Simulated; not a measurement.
# What Sr2C (model cell, started as cuprite) distorts into, part 3 of 3

Which phase does Sr2C (model cell, started as cuprite) fall into along its unstable mode, and how much energy does it gain?

DFT PBE, scalar-relativistic, plane waves, PAW.

So far. Step 4 (The mode frozen in, largest atomic shift 0.45 Å): The run ends at a pressure of -1.08 GPa, with forces up to 0.28 eV/Å. Step 5 (Energy along the mode, all amplitudes (two of the runs …): The lowest of the steps tried is at 0.45 Å, 23.9 meV/atom below the parent; the bottom of the well need not coincide with a step.

The structure was built from a prototype and need not be the compound's stable phase.

## (7) The new phase in its own primitive cell

The relaxed structure is symmetrised, reduced to its primitive cell and relaxed tightly, as its phonons need.

Contents of input.yaml:

```yaml
crystal:
  lattice:
    - [6.5277412144, 0.0, 0.0]
    - [0.0, 6.5277412144, 0.0]
    - [0.0, 0.0, 4.2649677558]
  atoms:
    - { symbol: C, position: [0.0, 0.0, 0.0] }
    - { symbol: C, position: [0.5, 0.5, 0.5] }
    - { symbol: Sr, position: [0.3071368222, 0.3071368222, 0.0] }
    - { symbol: Sr, position: [0.8071368222, 0.1928631778, 0.5] }
    - { symbol: Sr, position: [0.1928631778, 0.8071368222, 0.5] }
    - { symbol: Sr, position: [0.6928631778, 0.6928631778, 0.0] }
kpoints:
  mp_grid: { grid: [6, 6, 8] }
hamiltonian:
  xc: pbe
scf:
  occupations: { method: methfessel_paxton, width: 0.15 }
output:
  forces: true
  stress: true
  eigenvalues: true
relax:
  adjacent_minimum: "off"
  f_tol: 0.001
  max_steps: 60
  cell: { stress_tol: 0.01 }
```

Launch:

```console
> dft run input.yaml --threads 8 --pin off --max-ram 14336MiB --backend cpu --events-out ev --progress --plain --runs-dir out
```

Numbers of over 12 decimals in the logs are rounded to 6 here.

Log:

```text
[...]
Crystal: 6 atoms, lattice volume = 181.736 Å³
Basis set: ecut = 420 eV, 3523 PW (Γ), exchange–correlation on 90×90×60 points (8 copies of the dense FFT grid, shifted against one another)
Bands: 30, of which v1, the nominal top of the filled ones, is band 24 counted from 1 (23 counted from 0)
Symmetry: 16 space group operations
[...]
k-points: 50 of 288
[...]
cell:  # Å, volume = 181.8319 Å³
    - [6.530542, 0, 0]
    - [0, 6.530542, 0]
    - [0, 0, 4.263553]
  atoms:
    - { symbol: C, position: [0, 0, 0] }
    - { symbol: C, position: [0.5, 0.5, 0.5] }
    - { symbol: Sr, position: [0.307032, 0.307032, 0] }
    - { symbol: Sr, position: [0.807032, 0.192968, 0.5] }
    - { symbol: Sr, position: [0.192968, 0.807032, 0.5] }
    - { symbol: Sr, position: [0.692968, 0.692968, 0] }
[key lines of the parts left out:]
SCF converged after 7 iterations
Free energy (F): -14675.526532 eV
Fermi energy:    6.556952 eV
P = ⅓ Tr σ = -0.0000 GPa (-0.000 kbar)
```

It took 13 s on 8 threads of Arm Neoverse V1, shared host; peak memory 0.71 GiB.

Little changed from the start: no atom moved by 0.005 Å and no cell edge by 0.1 %.

Numbers from this step:

```yaml
pressure: -2.48e-5 GPa
volume_per_atom: 30.31 Å³
gap_on_the_k_mesh: 0 eV
```

The largest force component left is 0.44 meV/Å and the pressure is 0.000 GPa, within the tolerances set. The cell now holds 30.31 Å³/atom.

## (8) Modes of the new phase, k-mesh 6×6×8

A relaxed structure may still be a saddle point, so its zone-centre modes are computed. No field response is asked, since the mesh shows no gap.

Contents of input.yaml:

```yaml
crystal:
  lattice:
    - [6.5305423851, 0.0, 0.0]
    - [0.0, 6.5305423851, 0.0]
    - [0.0, 0.0, 4.2635532292]
  atoms:
    - { symbol: C, position: [0.0, 0.0, 0.0] }
    - { symbol: C, position: [0.5, 0.5, 0.5] }
    - { symbol: Sr, position: [0.3070324786, 0.3070324786, 0.0] }
    - { symbol: Sr, position: [0.8070324786, 0.1929675214, 0.5] }
    - { symbol: Sr, position: [0.1929675214, 0.8070324786, 0.5] }
    - { symbol: Sr, position: [0.6929675214, 0.6929675214, 0.0] }
kpoints:
  mp_grid: { grid: [6, 6, 8] }
hamiltonian:
  xc: pbe
scf:
  occupations: { method: methfessel_paxton, width: 0.15 }
output:
  eigenvalues: true
phonons:
  method: dfpt
```

Log:

```text
zone centre: on kpoints.mp_grid the ground state, and the responses unless they are solved on pairs of k-points, stand on 100 of the mesh's 288 k-points, reduced under 2 symmetry operations, with k and −k counted as one. Each operation leaves every solved displacement unchanged or reverses it
[...]
Crystal: 6 atoms, lattice volume = 181.832 Å³
Basis set: ecut = 420 eV, 3523 PW (Γ), exchange–correlation on 96×96×60 points (8 copies of the dense FFT grid, shifted against one another)
Bands: 30, of which v1, the nominal top of the filled ones, is band 24 counted from 1 (23 counted from 0)
Symmetry: 16 space group operations
k-points: 100 of 288 (irreducible under 2 space group operations, time reversal used)
[...]
SCF iter   1: F=—  HF=-14675.533153 eV  |F-HF|=—  |Δ(HF+E_count)|=         —  Δρ=4.11e-3  dr2=7.87e-2  ethr=1.77e-3  ⟨swp⟩=10.1  Hψ=16331  notcnv=0
[...]
SCF iter  10: F=-14675.526532 eV  HF=-14675.526532 eV  |F-HF|=0.00e0  |Δ(HF+E_count)|=  8.37e-11  S|Δr|=    0.00e0  Δρ=5.08e-8  dr2=6.32e-12  ethr=1.00e-12  ⟨swp⟩=9.4  Hψ=16187  notcnv=0
SCF 1 converged in 10 iterations: F = -14675.526532 eV  dr2 = 6.32e-12
[...]
SCF converged after 10 iterations
[...]
Free energy (F): -14675.526532 eV
[...]
Internal energy: -14675.536044 eV  (E = F + TS)
E sigma→0 (E₀):  -14675.528910 eV
Entropy (-TS):   0.009512 eV (1.585 meV/atom)
Fermi energy:    6.556952 eV
[...]
--- Band table (eV; the first three rows and the last of 100) ---
  k-point 0: bands = [... 20 lower, 4.9719, 5.7782, 6.2898, 6.2898, 6.8318, 7.1904, 7.7166, 9.3349, ... 2 higher]
  k-point 1: bands = [... 20 lower, 4.9620, 5.9707, 6.2898, 6.2898, 6.6834, 7.1889, 7.7448, 8.9929, ... 2 higher]
  k-point 2: bands = [... 20 lower, 5.3542, 6.2895, 6.2895, 6.2898, 6.3590, 7.2040, 7.7672, 8.3936, ... 2 higher]
  k-point 99: bands = [... 20 lower, 5.5497, 5.5497, 6.2306, 6.2306, 7.6941, 7.6941, 7.8446, 7.8446, ... 2 higher]
[...]
ASR residual: 2.621e-5 → 0.000e0 eV/Å²; symmetrization residual: 1.541e-6 eV/Å²
  ASR residual per site (eV/Å²): 1.78e-5 1.78e-5 2.62e-5 2.62e-5 2.62e-5 2.62e-5
[...]
```

Elapsed: 42 s, on 8 threads; peak memory 2 GiB; 5.1 min of CPU time.

Numbers from this step:

```
sum-rule residual before enforcement                    : 2.62e-5 eV/Å²
point group                                             : 4/mmm
highest optical mode at the zone centre (no LO-TO term) : 312.1 cm⁻¹
lowest optical zone-centre mode                         : 26.21 cm⁻¹
```

Patterns of degenerate modes are one choice out of their space. Modes at Γ, with each element's share of the kinetic energy:

```csv
mode,frequency (cm⁻¹),symmetry,C %,Sr %
1,0.0,acoustic,6,94
2,0.0,acoustic,6,94
3,0.0,acoustic,6,94
4,26.2,B1g,0,100
5,98.6,Eg,0,100
6,98.6,Eg,0,100
7,102.6,B1u,7,93
8,108.2,Eu,4,96
9,108.2,Eu,4,96
10,114.3,A2g,0,100
11,118.7,A1g,0,100
12,160.7,B2g,0,100
13,205.0,Eu,92,8
14,205.0,Eu,92,8
15,217.3,B1u,93,7
16,279.3,A2u,94,6
17,312.1,Eu,97,3
18,312.1,Eu,97,3
```

Displacements in mode 4 (26.2 cm⁻¹), the largest set to 1:
```
C1   0.00  0.00  0.00
C2   0.00  0.00  0.00
Sr3 -1.00  1.00  0.00
Sr4 -1.00 -1.00  0.00
Sr5  1.00  1.00  0.00
Sr6  1.00 -1.00  0.00
```

Displacements in mode 18 (312.1 cm⁻¹), the largest set to 1:
```
C1   0.00 -0.91  0.00
C2   0.42  1.00  0.00
Sr3 -0.02 -0.04  0.00
Sr4 -0.01  0.04  0.00
Sr5 -0.01  0.04  0.00
Sr6 -0.02 -0.04  0.00
```

Before it was imposed, the acoustic sum rule was missed by 2.6e-5 eV/Å². Small misses are needed for a sound result but don't prove that mesh and cutoff are converged. The lowest optical mode is real, 26.2 cm⁻¹.

## (9) Summary of results

| Item | Value |
| --- | --- |
| unstable mode of the parent | q = (0, 0, 0), 92i cm⁻¹ |
| depth at the lowest point sampled | 23.9 meV/atom |
| largest atomic shift at that point | 0.45 Å |
| space group reached (within 0.01 Å) | P4_2/mnm |
| energy gained over the parent (first relaxation, on the mesh of the frozen mode) | 331 meV/atom |
| volume per atom, phase reached | 30.3 Å³ |
| lowest optical zone-centre mode, phase reached | 26.2 cm⁻¹ |
| highest optical mode at the zone centre (no LO-TO term), phase reached | 312 cm⁻¹ |

In words: Along this mode the structure falls into P4_2/mnm, 331 meV/atom below the parent. At the parent's cell the well is 23.90 meV/atom deep on the steps tried, with its lowest point at a shift of 0.45 Å. Relaxing atoms and cell changes the gain by +307.08 meV/atom against the lowest step (energies at zero smearing). Most of the total comes from this relaxation. The new phase has no imaginary mode at the zone centre of its cell; other wavevectors were not checked. Of the 3 patterns followed to their end from this parent, this one reaches the lowest energy. Each path keeps the symmetry of its pattern, so a lower phase may lie along a pattern not tried. With no gap, or one that is small against the smearing, the frequencies hang on the k mesh and the smearing, most of all near Kohn anomalies. The starting cell was built on a prototype and not taken from a measurement, so the phase need not exist.

[Logs are printed without paths, hosts, clocks, repeated set-up lines and the standing remarks that a program may print on its own settings, such as how far it seeks lower states.]

[Hosts, paths, dates, database ids (printed as entryN), source tags and the programs' standing remarks are cut or masked in the printed files.]
